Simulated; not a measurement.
Potential energy curve for F2, singlet.

Level of theory: FIC MRCISD+Q on CASSCF(14,8)/cc-pVTZ, frozen core.

Problem. Relative to R = 1.40 Å, what are the energies at R = 1.25, 1.58, 2.26, 4.81 Å?

Solution. 14.0 kcal/mol at 1.25 Å, 5.7 kcal/mol at 1.58 Å, 30.5 kcal/mol at 2.26 Å, 33.2 kcal/mol at 4.81 Å.
